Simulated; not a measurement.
**4-layer 2H-HfCl2 (2H stacking) in a perpendicular field**

Wanted: the out-of-plane response of the 4-layer 2H-HfCl2 (2H stacking). A positive field points along +c.

Program: an electronic-structure code. Level of theory: plane-wave DFT, PBE-D3(BJ), built-in PAW (set soft_1); PAW set soft_1. Results are calculated unless marked as measured.

### 1. The starting structure

The cell holds 12 atoms: 8 Cl and 4 Hf. Its edges and angles: a = 3.561 Å, b = 3.561 Å, c = 77.634 Å, α = 90.0°, β = 90.0°, γ = 120.0°. Regions: layer 1: 2H-HfCl2, 3 atoms (2 Cl and 1 Hf); layer 2: 2H-HfCl2, 3 atoms (2 Cl and 1 Hf); layer 3: 2H-HfCl2, 3 atoms (2 Cl and 1 Hf); layer 4: 2H-HfCl2, 3 atoms (2 Cl and 1 Hf). Vacuum lies along c.

As a file:

```cif
data_structure
_symmetry_space_group_name_H-M 'P 1'
_symmetry_Int_Tables_number 1
_cell_length_a 3.5607
_cell_length_b 3.5607
_cell_length_c 77.6338
_cell_angle_alpha 90.000
_cell_angle_beta 90.000
_cell_angle_gamma 120.000
_cell_volume 852.42
loop_
_atom_site_label
_atom_site_type_symbol
_atom_site_fract_x
_atom_site_fract_y
_atom_site_fract_z
_atom_site_occupancy
Cl1 Cl 0.33333 0.66667 0.34972 1
Hf2 Hf 0.00000 0.00000 0.37231 1
Cl3 Cl 0.33333 0.66667 0.39491 1
Cl4 Cl 0.00000 0.00000 0.43484 1
Hf5 Hf 0.33333 0.66667 0.45744 1
Cl6 Cl 0.00000 0.00000 0.48003 1
Cl7 Cl 0.33333 0.66667 0.51997 1
Hf8 Hf 0.00000 0.00000 0.54256 1
Cl9 Cl 0.33333 0.66667 0.56516 1
Cl10 Cl 0.00000 0.00000 0.60509 1
Hf11 Hf 0.33333 0.66667 0.62769 1
Cl12 Cl 0.00000 0.00000 0.65028 1
```

### 2. Relaxation

The starting cell is a guess, so the in-plane lattice and the atoms are relaxed first, with the slab cut off from its images along the normal.

Input file input.yaml:

```yaml
crystal:
  lattice:
    - [3.5607, 0.0, 0.0]
    - [-1.78035, 3.0836566553, 0.0]
    - [0.0, 0.0, 77.633813842]
  atoms:
    - { symbol: Cl, position: [0.3333333333, 0.6666666667, 0.3497187457] }
    - { symbol: Hf, position: [0.0, 0.0, 0.3723149141] }
    - { symbol: Cl, position: [0.3333333333, 0.6666666667, 0.3949110825] }
    - { symbol: Cl, position: [0.0, 0.0, 0.4348421363] }
    - { symbol: Hf, position: [0.3333333333, 0.6666666667, 0.4574383047] }
    - { symbol: Cl, position: [0.0, 0.0, 0.4800344731] }
    - { symbol: Cl, position: [0.3333333333, 0.6666666667, 0.5199655269] }
    - { symbol: Hf, position: [0.0, 0.0, 0.5425616953] }
    - { symbol: Cl, position: [0.3333333333, 0.6666666667, 0.5651578637] }
    - { symbol: Cl, position: [0.0, 0.0, 0.6050889175] }
    - { symbol: Hf, position: [0.3333333333, 0.6666666667, 0.6276850859] }
    - { symbol: Cl, position: [0.0, 0.0, 0.6502812543] }
  periodic: [true, true, false]
kpoints:
  mp_grid: { grid: [12, 12, 1] }
hamiltonian:
  xc: pbe
  dispersion: d3bj
  pseudopotentials: { kind: paw, paw: { folder: soft_1 } }
scf:
  occupations: { method: fermi_dirac, width: 0.05 }
  convergence: { dr2_threshold: 1.0e-09 }
relax:
  f_tol: 0.004
  max_steps: 90
  cell: {}
output:
  write_potential: true
  write_density: true
  volumetric_format: npy
```

Started as:

```bash
dft run input.yaml --threads 4 --pin off --max-ram 8192MiB --backend cpu --events-out ev --progress --plain --runs-dir out
```

Numbers of over 12 decimals in the logs are rounded to 6 here.

The log of the run:

```text
Warning: relax.cell: scf.convergence.dr2_threshold = 1e-9 eV is looser than the 1.07996886381e-10 eV advised for a relaxation that steers and ends on the stress (1e-10 eV for each atom of the cell: 12, times the square of relax.cell.stress_2d_tol = 0.05 N/m over 33.3 Å (the atoms' height at the walk's start and 5 Å past either face), 1.500e-2 GPa, over a crystal's default 0.05). What an SCF threshold leaves in a stress goes as its square root, and in the free energy as the threshold itself, and one threshold admits the most on a small cell: [figures from the program's tests cut] Set scf.convergence.dr2_threshold to 1.07996886381e-10 eV or tighter. [rest of the remark cut]
Engine: dft, x86_64-unknown-linux-gnu
Pseudopotentials: kind: paw
Pseudopotential: Cl, paw, valence charge 7, recommended cutoff 420 eV (normal), soft_1/Cl.paw
Pseudopotential: Hf, paw, valence charge 26, recommended cutoff 420 eV (normal), soft_1/Hf.paw
Functional definition: PBE
  parameter kappa = 0.804
  parameter beta = 0.066725
  exchange = pbe_x(kappa = kappa, mu = beta*pi^2/3)
  correlation = pbe_c(beta = beta)
Crystal: 12 atoms, lattice volume = 852.417 Å³
Basis set: ecut = 420 eV, 16465 PW (Γ), exchange–correlation on 48×48×1080 points (8 copies of the dense FFT grid, shifted against one another)
Bands: 96, of which v1, the nominal top of the filled ones, is band 80 counted from 1 (79 counted from 0)
Symmetry: 12 space group operations
Space group: P-3m1 (ITA 164), of the structure as read, at distance tolerance 9.5e-5 Å
k-points: 19 of 144
Non-local potential: Cl, projectors of the file, l = 0: 2, l = 1: 2, l = 2: 1
Non-local potential: Hf, projectors of the file, l = 0: 3, l = 1: 2, l = 2: 2, l = 3: 3
PAW form: soft (Blöchl's): semilocal exchange-correlation on the pseudo side does not see the compensation charge
PAW one-centre angular grid: Cl, 110 points (default); XC on 64 Gauss nodes
PAW one-centre angular grid: Hf, 590 points (default); XC on 64 Gauss nodes
Initial density: superposition of atomic densities (neutral atoms: chi_scale 0, normalization atom)
Initial wavefunctions: pseudopotential atomic-orbital guess
Functional: x = pbe(κ = 0.804, μ = 0.219515), c = pbe(β = 0.066725)
iter 1 solved again at ethr=2.41e-3 eV; its pass at ethr=3.10e-3 eV (dr2=3.86e0 eV) is discarded
SCF iter   1: F=—  HF=-71545.422219 eV  |F-HF|=—  |Δ(HF+E_count)|=         —  Δρ=1.80e-2  dr2=3.86e0  ethr=2.41e-3  ⟨swp⟩=1.0  Hψ=12006  notcnv=0
preconditioner: auto → Resta (q_TF=auto, 2.064 Å⁻¹)  ε∞=2.4  [insulator: Δε(μ)=1.148 eV  Ē_g=12.280 eV  σ=0.050 eV  W_gap=1.00  n_scr=104 (ndim 8)  ℏωp=14.4 eV  f_vac=0.659  D(μ)=0.00/eV (n_scr^D=0)  ε∞_Penn≈2.4  vacuum switching on, ρ_ref=1.1e-2 e/Å³]
SCF iter   2: F=—  HF=-71544.530790 eV  |F-HF|=—  |Δ(HF+E_count)|=   8.91e-1  Δρ=8.31e-3  dr2=5.83e-1  ethr=2.41e-3  ⟨swp⟩=4.3  Hψ=4376  notcnv=0  defer=2
SCF iter   3: F=—  HF=-71544.489465 eV  |F-HF|=—  |Δ(HF+E_count)|=   4.13e-2  Δρ=3.18e-3  dr2=9.43e-2  ethr=3.64e-4  ⟨swp⟩=3.6  Hψ=4598  notcnv=0  defer=111
SCF iter   4: F=—  HF=-71544.465876 eV  |F-HF|=—  |Δ(HF+E_count)|=   2.36e-2  Δρ=1.41e-3  dr2=1.02e-2  ethr=5.89e-5  ⟨swp⟩=2.9  Hψ=3770  notcnv=0  defer=111
SCF iter   5: F=—  HF=-71544.468128 eV  |F-HF|=—  |Δ(HF+E_count)|=   2.25e-3  Δρ=2.21e-4  dr2=3.62e-4  ethr=6.36e-6  ⟨swp⟩=3.1  Hψ=4003  notcnv=0  defer=111
SCF iter   6: F=—  HF=-71544.468307 eV  |F-HF|=—  |Δ(HF+E_count)|=   1.80e-4  Δρ=7.50e-5  dr2=5.73e-5  ethr=2.26e-7  ⟨swp⟩=3.1  Hψ=4165  notcnv=0  defer=111
SCF iter   7: F=—  HF=-71544.468327 eV  |F-HF|=—  |Δ(HF+E_count)|=   1.95e-5  Δρ=4.06e-5  dr2=7.45e-6  ethr=3.58e-8  ⟨swp⟩=3.3  Hψ=3929  notcnv=0  defer=111
SCF iter   8: F=—  HF=-71544.468682 eV  |F-HF|=—  |Δ(HF+E_count)|=   3.55e-4  Δρ=9.66e-6  dr2=1.04e-6  ethr=4.66e-9  ⟨swp⟩=2.8  Hψ=3780  notcnv=0  defer=111
SCF iter   9: F=—  HF=-71544.468682 eV  |F-HF|=—  |Δ(HF+E_count)|=   1.46e-7  Δρ=3.72e-6  dr2=3.09e-7  ethr=6.52e-10  ⟨swp⟩=3.1  Hψ=3965  notcnv=0  defer=111
SCF iter  10: F=—  HF=-71544.468682 eV  |F-HF|=—  |Δ(HF+E_count)|=   5.99e-8  Δρ=1.37e-6  dr2=9.62e-9  ethr=1.93e-10  ⟨swp⟩=2.8  Hψ=3317  notcnv=0  defer=111
SCF iter  11: F=-71544.468682 eV  HF=-71544.468682 eV  |F-HF|=3.16e-9  |Δ(HF+E_count)|=   1.70e-8  Δρ=3.15e-7  dr2=9.26e-10  ethr=1.00e-12  ⟨swp⟩=10.1  Hψ=17534  notcnv=0
SCF 1 converged in 11 iterations: F = -71544.468682 eV  dr2 = 9.26e-10
  greatest PAW one-centre occupation: 0.998 electrons in one spin orbital (limit 2), on the Hf atom at site 10 (counted from 0), in its partial waves of l = 3
relax step   1: F+E_penalty+E_count = -71544.46868207 eV  Δ(F+E_penalty+E_count) = +0.000e0 eV  max|allowed force component| = 8.107e-1 eV/Å  Δτ_max = 0.0000 Å  P = -30.763 N/m  Ω = 852.417 Å³  fix = [c, alpha, beta]  reactions: c +0.000 N/m  (11 SCF iters, accepted)
Crystal: 12 atoms, lattice volume = 771.400 Å³
Basis set: ecut = 420 eV, 15151 PW (Γ), exchange–correlation on 48×48×1080 points (8 copies of the dense FFT grid, shifted against one another)
Initial density: handed on by an earlier stage of this run
Initial wavefunctions: those handed on with the density
iter 1 solved again at ethr=6.64e-4 eV; its pass at ethr=3.10e-3 eV (dr2=1.06e0 eV) is discarded
SCF iter   1: F=—  HF=-71546.237426 eV  |F-HF|=—  |Δ(HF+E_count)|=         —  Δρ=5.63e-3  dr2=1.08e0  ethr=6.64e-4  ⟨swp⟩=2.2  Hψ=12271  notcnv=0
preconditioner: auto → Resta (q_TF=auto, 2.099 Å⁻¹)  ε∞=2.4  [insulator: Δε(μ)=1.178 eV  Ē_g=12.814 eV  σ=0.050 eV  W_gap=1.00  n_scr=50 (ndim 8)  ℏωp=15.1 eV  f_vac=0.665  D(μ)=0.00/eV (n_scr^D=0)  ε∞_Penn≈2.4  vacuum switching on, ρ_ref=1.2e-2 e/Å³]
SCF iter   2: F=—  HF=-71546.001029 eV  |F-HF|=—  |Δ(HF+E_count)|=   2.36e-1  Δρ=2.00e-3  dr2=3.36e-2  ethr=6.64e-4  ⟨swp⟩=4.8  Hψ=3522  notcnv=0
SCF iter   3: F=—  HF=-71545.993422 eV  |F-HF|=—  |Δ(HF+E_count)|=   7.61e-3  Δρ=9.05e-4  dr2=6.75e-3  ethr=2.10e-5  ⟨swp⟩=3.5  Hψ=4808  notcnv=0  defer=66
SCF iter   4: F=—  HF=-71545.992914 eV  |F-HF|=—  |Δ(HF+E_count)|=   5.08e-4  Δρ=3.17e-4  dr2=8.90e-4  ethr=4.22e-6  ⟨swp⟩=2.8  Hψ=3468  notcnv=0  defer=66
SCF iter   5: F=—  HF=-71545.992877 eV  |F-HF|=—  |Δ(HF+E_count)|=   3.63e-5  Δρ=1.19e-4  dr2=9.66e-5  ethr=5.57e-7  ⟨swp⟩=2.9  Hψ=3786  notcnv=0  defer=66
SCF iter   6: F=—  HF=-71545.992856 eV  |F-HF|=—  |Δ(HF+E_count)|=   2.13e-5  Δρ=3.64e-5  dr2=8.63e-6  ethr=6.04e-8  ⟨swp⟩=3.1  Hψ=4051  notcnv=0  defer=66
SCF iter   7: F=—  HF=-71545.993200 eV  |F-HF|=—  |Δ(HF+E_count)|=   3.44e-4  Δρ=9.23e-6  dr2=1.68e-6  ethr=5.39e-9  ⟨swp⟩=2.9  Hψ=3779  notcnv=0  defer=66
[...]
relax step   5: F+E_penalty+E_count = -71546.15546174 eV  Δ(F+E_penalty+E_count) = -3.681e-3 eV  max|allowed force component| = 6.757e-3 eV/Å  Δτ_max = 0.0424 Å  P = +0.003 N/m  Ω = 739.114 Å³  energy of the carried Pulay correction = +3.656e-3 eV  fix = [c, alpha, beta]  reactions: c +0.000 N/m  (9 SCF iters, accepted)
[...]
relax step   6: F+E_penalty+E_count = -71546.15584512 eV  Δ(F+E_penalty+E_count) = -3.834e-4 eV  max|allowed force component| = 2.418e-3 eV/Å  Δτ_max = 0.0206 Å  P = -0.000 N/m  Ω = 739.144 Å³  energy of the carried Pulay correction = +3.655e-3 eV  fix = [c, alpha, beta]  reactions: c -0.000 N/m  (8 SCF iters, accepted)
[...]
relax step   7: F+E_penalty+E_count = -71546.15599784 eV  Δ(F+E_penalty+E_count) = -1.527e-4 eV  max|allowed force component| = 2.405e-3 eV/Å  Δτ_max = 0.0255 Å  P = +0.069 N/m  Ω = 739.056 Å³  energy of the carried Pulay correction = +3.658e-3 eV  fix = [c, alpha, beta]  reactions: c +0.000 N/m  (9 SCF iters, accepted)
[...]
relax step   8: F+E_penalty+E_count = -71546.15599198 eV  Δ(F+E_penalty+E_count) = +5.864e-6 eV  max|allowed force component| = 1.103e-3 eV/Å  Δτ_max = 0.0017 Å  P = -0.037 N/m  Ω = 739.422 Å³  energy of the carried Pulay correction = +3.645e-3 eV  fix = [c, alpha, beta]  reactions: c -0.000 N/m  (6 SCF iters, accepted)
Initial wavefunctions: pseudopotential atomic-orbital guess (no wavefunctions were taken with the density)
iter 1 solved again at ethr=1.50e-6 eV; its pass at ethr=3.10e-3 eV (dr2=2.40e-3 eV) is discarded
SCF iter   1: F=—  HF=-71546.152789 eV  |F-HF|=—  |Δ(HF+E_count)|=         —  Δρ=4.45e-5  dr2=2.39e-6  ethr=1.50e-6  ⟨swp⟩=5.8  Hψ=18273  notcnv=0
eigensolver tolerance schedule: the retry pair's looser diagonalisation over-reported the residual by 1002.48 of it (diagonalisation noise at 0.94 of the residual, at the tolerance the schedule requests for it); recorded, not acted on — ethr = c·dr2/N_el stays at c = 1.0e-1
preconditioner: auto → Resta (q_TF=auto, 2.114 Å⁻¹)  ε∞=2.4  [insulator: Δε(μ)=0.830 eV  Ē_g=12.856 eV  σ=0.050 eV  W_gap=1.00  n_scr=52 (ndim 8)  ℏωp=15.4 eV  f_vac=0.665  D(μ)=0.00/eV (n_scr^D=0)  ε∞_Penn≈2.4  vacuum switching on, ρ_ref=1.2e-2 e/Å³]
SCF iter   2: F=—  HF=-71546.152760 eV  |F-HF|=—  |Δ(HF+E_count)|=   2.99e-5  Δρ=3.91e-5  dr2=5.94e-6  ethr=1.49e-9  ⟨swp⟩=5.2  Hψ=7062  notcnv=0
SCF iter   3: F=—  HF=-71546.152759 eV  |F-HF|=—  |Δ(HF+E_count)|=   9.55e-7  Δρ=1.60e-5  dr2=5.88e-7  ethr=1.49e-9  ⟨swp⟩=3.1  Hψ=3938  notcnv=0
SCF iter   4: F=—  HF=-71546.152759 eV  |F-HF|=—  |Δ(HF+E_count)|=   3.17e-7  Δρ=6.55e-6  dr2=2.78e-7  ethr=3.67e-10  ⟨swp⟩=3.1  Hψ=3947  notcnv=0
SCF iter   5: F=—  HF=-71546.152759 eV  |F-HF|=—  |Δ(HF+E_count)|=   1.85e-8  Δρ=2.00e-6  dr2=2.04e-8  ethr=1.74e-10  ⟨swp⟩=3.2  Hψ=3545  notcnv=0
SCF iter   6: F=—  HF=-71546.152759 eV  |F-HF|=—  |Δ(HF+E_count)|=   9.46e-9  Δρ=6.84e-7  dr2=4.31e-9  ethr=1.27e-11  ⟨swp⟩=3.5  Hψ=4360  notcnv=0
SCF iter   7: F=-71546.152759 eV  HF=-71546.152759 eV  |F-HF|=3.96e-9  |Δ(HF+E_count)|=  1.16e-10  Δρ=3.02e-7  dr2=8.91e-10  ethr=1.00e-12  ⟨swp⟩=14.3  Hψ=18834  notcnv=0
SCF 9 converged in 7 iterations: F = -71546.152759 eV  dr2 = 8.91e-10
relax step   9: F+E_penalty+E_count = -71546.15275898 eV  Δ(F+E_penalty+E_count) = +3.233e-3 eV  max|allowed force component| = 1.008e-3 eV/Å  Δτ_max = 0.0000 Å  P = -0.044 N/m  Ω = 739.422 Å³  fix = [c, alpha, beta]  reactions: c -0.000 N/m  stress off target by 4.45e-2 N/m on what of the cell is left free  SCF on the basis re-selected at this cell (its energy is not comparable with the rows above)  (7 SCF iters)
basis re-selected at this cell: Δ(F+E_penalty+E_count) = +3.233e-3 eV, ΔP = -0.007 N/m vs the last step (what re-selecting the basis moved, of the pressure what is left beyond the Pulay correction that the steps carried, after the strain that the cell walked since its last selection, with what the two solves' SCF thresholds leave and, on support functions, any second-order correction that the steps lacked; it is no m [...]
SCF converged after 7 iterations
Free energy (F): -71546.152759 eV
Harris-Foulkes:  -71546.152759 eV  (|F-HF|=3.96e-9)
Internal energy: -71546.152728 eV  (E = F + TS)
E sigma→0 (E₀):  -71546.152744 eV
Entropy (-TS):   -0.000031 eV (-0.003 meV/atom)
Fermi energy:    -3.290118 eV
--- Per-component energies (eV) ---
  E_band       = -3148.245075
  E_kinetic    = 2863.781304
  E_local      = -2689634.648278  (includes V_loc(G=0)·N_el)
  E_nonlocal   = 487.144354
  E_hartree    = 1342670.415288
  E_xc         = -1928.501172
  E_vxc        = -1956.143366  (∫ρ·V_xc dr)
  E_paw        = -36058.684463  (= ΣΔE_a)
  E_vpaw       = -249.209738  (= ΣTr[D̂ρ^β])
  E_aug_tail   = 0.001111  (compensation charges beyond the density's cutoff)
  E_ewald      = 1310057.694079
  E_disp       = -3.354952  (pairwise vdW)
  E_smearing   = -0.000031  (= −TS)
  E_closure    = -0.000000  (closes the sum)
  Σ components = -71546.152759   (vs F -71546.152759, Δ=0.00e0)
--- Forces (eV/Å), atoms counted from 1 ---
  atom   1  Cl    -0.00000000    -0.00000000    -0.00022389
  atom   2  Hf     0.00000000     0.00000000     0.00008198
  atom   3  Cl     0.00000000    -0.00000000    -0.00039246
  atom   4  Cl     0.00000000     0.00000000     0.00063169
  atom   5  Hf     0.00000000    -0.00000000    -0.00007310
  atom   6  Cl     0.00000000     0.00000000     0.00100776
  atom   7  Cl     0.00000000    -0.00000000    -0.00100776
  atom   8  Hf     0.00000000     0.00000000     0.00007310
  atom   9  Cl     0.00000000    -0.00000000    -0.00063169
  atom  10  Cl     0.00000000     0.00000000     0.00039246
  atom  11  Hf     0.00000000    -0.00000000    -0.00008198
  atom  12  Cl    -0.00000000     0.00000000     0.00022389
  max |Σ_I F_I| component: 3.47e-18 eV/Å
--- 2D stress c σ (N/m, compression-positive) ---
       -0.044457       0.000000      -0.000000
       -0.000000      -0.044457      -0.000000
       -0.000000      -0.000000      -0.000000
  P = ½ c Tr σ = -0.0445 N/m
--- Band table (eV; the first three rows and the last of 19) ---
  k-point 0: bands = [... 76 lower, -4.7910, -4.6456, -4.4523, -4.2976, -2.3728, -2.3728, -2.3549, -2.3549, ... 12 higher]
  k-point 1: bands = [... 76 lower, -4.7238, -4.6092, -4.4585, -4.3399, -2.4907, -2.4864, -2.4672, -2.4513, ... 12 higher]
  k-point 2: bands = [... 76 lower, -4.6219, -4.5862, -4.5418, -4.5106, -2.7446, -2.6723, -2.5526, -2.4330, ... 12 higher]
  k-point 18: bands = [... 76 lower, -3.7463, -3.7238, -3.6947, -3.6700, -1.6223, -1.4487, -1.2154, -1.0513, ... 12 higher]
  the weakly bound empty levels are not read free of the cell's end (no_gap_told)
--- Relaxed structure (8 steps of the walk, 8 accepted, 1 SCFs on fresh bases) ---
  F+E_penalty+E_count = -71546.15275898 eV   max|allowed force component| = 1.008e-3 eV/Å   (the final SCF, on the basis selected at the relaxed cell)
  cell:  # Å, volume = 739.4222 Å³
    - [3.316313, 0.0, 0]
    - [-1.658156, 2.872011, 0]
    - [0, 0, 77.633813842]
  atoms:
    - { symbol: Cl, position: [0.333333, 0.666667, 0.351699] }
    - { symbol: Hf, position: [9.25185853962003e-18, -5.088522196306339e-17, 0.374061] }
    - { symbol: Cl, position: [0.333333, 0.666667, 0.396362] }
    - { symbol: Cl, position: [9.251858539620017e-18, -5.088522196306341e-17, 0.435757] }
    - { symbol: Hf, position: [0.333333, 0.666667, 0.458038] }
    - { symbol: Cl, position: [9.251858539620023e-18, -5.08852219630634e-17, 0.480318] }
    - { symbol: Cl, position: [0.333333, 0.666667, 0.519682] }
    - { symbol: Hf, position: [9.251858539620039e-18, -5.088522196306337e-17, 0.541962] }
    - { symbol: Cl, position: [0.333333, 0.666667, 0.564243] }
    - { symbol: Cl, position: [9.251858539620039e-18, -5.088522196306337e-17, 0.603638] }
    - { symbol: Hf, position: [0.333333, 0.666667, 0.625939] }
    - { symbol: Cl, position: [9.251858539620035e-18, -5.0885221963063375e-17, 0.648301] }
```

The job ended after 3.1 min (4 threads of Intel Xeon Platinum 8488C (Sapphire Rapids), shared host; peak memory 2.6 GiB; 12 min of CPU time).

Step by step:

| step | energy less that of the first step (eV) | largest force component (eV/Å) | volume (Å³) |
| --- | --- | --- | --- |
| 1 | 0.0000 | 0.8107 | 852.42 |
| 2 | -1.5245 | 0.2918 | 771.40 |
| 3 | -1.5713 | 0.3169 | 714.47 |
| 4 | -1.6831 | 0.0337 | 740.71 |
| 5 | -1.6868 | 0.0068 | 739.11 |
| 6 | -1.6872 | 0.0024 | 739.14 |
| 7 | -1.6873 | 0.0024 | 739.06 |
| 8 | -1.6873 | 0.0011 | 739.42 |
| 9* | -1.6841 | 0.0010 | 739.42 |

Relaxation steps marked * repeat the geometry before them on a plane-wave basis chosen anew for their cell, so energy and pressure can jump there.

The run keeps the 12 symmetry operations that it works with, so distortions that break them were not tested.

| cell as run | before | after | change |
| --- | --- | --- | --- |
| a (Å) | 3.561 | 3.316 | -6.9 % |
| b (Å) | 3.561 | 3.316 | -6.9 % |

The atoms that moved most (Å, along periodic axes as changes of fractional coordinates times the final cell, across vacuum about the mean position):

| atom | dx | dy | dz | length |
| --- | --- | --- | --- | --- |
| Cl12 | 0.000 | 0.000 | -0.154 | 0.154 |
| Cl1 | 0.000 | 0.000 | 0.154 | 0.154 |
| Hf2 | 0.000 | 0.000 | 0.136 | 0.136 |
| Hf11 | 0.000 | 0.000 | -0.136 | 0.136 |
| Cl10 | 0.000 | 0.000 | -0.113 | 0.113 |
| Cl3 | 0.000 | 0.000 | 0.113 | 0.113 |
| Cl4 | 0.000 | 0.000 | 0.071 | 0.071 |
| Cl9 | 0.000 | 0.000 | -0.071 | 0.071 |

The lattice constant a goes from 3.561 to 3.316 Å.

[end of part 1 of 3]

[Logs are printed without paths, hosts, clocks, repeated set-up lines and the standing remarks that a program may print on its own settings, such as how far it seeks lower states.]

[Hosts, paths, dates, database ids (printed as entryN), source tags and the programs' standing remarks are cut or masked in the printed files.]

[Maps of the electrostatic potential energy from the program leave out the sawtooth potential of an applied field or a dipole correction, so their vacuum need not be flat; planar profiles and work functions include it.]
